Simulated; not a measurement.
Worked sum: energy of one form of LaWN3 over another

Consider the energy of one form of LaWN3 over another. The value is E(A) − E(B), in meV per atom.

A: LaWN3 (Amm2), 10 atoms in the cell; this is a cell whose start was taken from, or built on, an entry of a structure database, and that this text hasn't matched to a measured one; metallic (partly filled levels) with PBE; spin state with PBE: run without spin.
```xyz
10
Lattice="-3.9586 0.0000 0.0000 0.0000 3.9298 4.3030 0.0000 3.9298 -4.3030" Properties=species:S:1:pos:R:3 pbc="T T T"
La    -1.9793     3.9298     1.0715
La    -1.9793     3.9298    -3.3981
W      0.0000     5.8408    -1.2825
W      0.0000     2.0187    -1.2825
N      0.0000     3.9298    -1.9309
N      0.0000     3.9298     2.9325
N      0.0000     2.2427     0.5172
N      0.0000     5.6168     0.5172
N     -1.9793     5.8607    -1.6556
N     -1.9793     1.9988    -1.6556
```

B: LaWN3 (R3c), 10 atoms in the cell; this is a cell whose start was taken from, or built on, an entry of a structure database, and that this text hasn't matched to a measured one; spin state with PBE: run without spin.
```xyz
10
Lattice="2.8511 1.6461 4.6491 -2.8511 1.6461 4.6491 0.0000 -3.2922 4.6491" Properties=species:S:1:pos:R:3 pbc="T T T"
La     0.0000     0.0000     7.4655
La     0.0000     0.0000     0.4919
W      0.0000     0.0000    10.9389
W      0.0000     0.0000     3.9652
N     -1.2834     1.0811     3.0783
N     -0.2945    -1.6520     3.0783
N      1.5779     0.5709     3.0783
N      0.2945     1.6402     5.4028
N      1.2732    -1.0752     5.4028
N     -1.5677    -0.5650     5.4028
```

Setting: static, neutral cells (PAW) whose structures rest at the PBE level. The program runs with its default PAW set. A dispersion term (D3(BJ), or D4 for r2SCAN) was computed beside these levels and is taken off wherever the name lacks it. Space groups of crystals are read within 0.01 Å. The runs are scalar-relativistic, without spin-orbit coupling. No Hubbard U is applied.

Total energies of the cells in eV, at zero smearing width. They compare only within one column; the weights balance every element.

```tsv
cell	atoms	weight	PBE
A: LaWN3 (Amm2)	10	+1	-35583.78111
B: LaWN3 (R3c)	10	−1	-35583.92018
```

PBE: (-35583.78111) − (-35583.92018) = 0.139 eV; dividing by 10 atoms gives 14 meV/atom.

What follows from the PBE value: Against the thermal energy at 300 K, k_BT = 25.9 meV, the difference of 13.9 meV per atom is 0.54 k_BT. To turn the order at 1000 K, where k_BT = 86.2 meV, the higher one would need 0.16 k_B per atom more entropy.
